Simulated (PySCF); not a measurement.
Gas-phase reaction: SiF₄.NH₃ + 4 H ⇌ H₂SiNH + 4 HF

Computed with PySCF and rigid-rotor harmonic-oscillator thermochemistry at 1 bar. † marks an energy on the PBE0/def2-TZVP geometry and frequencies; other levels use their own. MP2 and CCSD(T) freeze the core. 6-31G* has spherical d functions here. Open shells (unrestricted): H (multiplicity 2); the rest are closed-shell singlets. B3LYP is the form with VWN-RPA correlation. Adducts (SiF₄.NH₃) have no counterpoise correction, and HF, PBE, BLYP, B3LYP and PBE0 lack dispersion. SiF₄.NH₃, H₂SiNH: computed as isolated molecules; such fragments, hydroxides, amides, oligomers or adducts are transient or little studied in the gas. MP2 isn't extrapolated to the basis-set limit; its ΔH°(298 K) is -21.0 kJ in def2-SVP and -67.7 kJ in def2-TZVPP. CCSD(T) isn't extrapolated to the basis-set limit. The harmonic model lacks anharmonicity and excited electronic states, which grow with temperature; levels with a mode under 35 cm⁻¹ are left out. Internal rotation in SiF₄.NH₃ is treated as a harmonic vibration of one conformer, which makes the entropy rough. Warning, large T1 diagnostic: H₂SiNH (CCSD(T)/def2-SVP†).

```csv
level,"ΔE electronic, kJ","ΔH°(298 K), kJ","ΔS°(298 K), J/K","ΔG°(1400 K), kJ"
B3LYP/def2-TZVP†,-162,-123,141,-277
BLYP/def2-TZVP†,-190,-150,141,-305
CCSD(T)/def2-SVP†,-123,-84,141,-238
HF/6-31G*,208,248,142,92
MP2/def2-SVP†,-60,-21,141,-175
MP2/def2-TZVPP†,-107,-68,141,-222
PBE0/def2-TZVP,-108,-69,141,-224
r2SCAN/def2-TZVP†,-87,-48,141,-202
LDA/def2-TZVP†,-130,-90,141,-245
ωB97X-V/def2-TZVP†,-100,-61,141,-215
```
ΔH° is lowest at BLYP/def2-TZVP† and highest at HF/6-31G*. No reference value is set beside these.
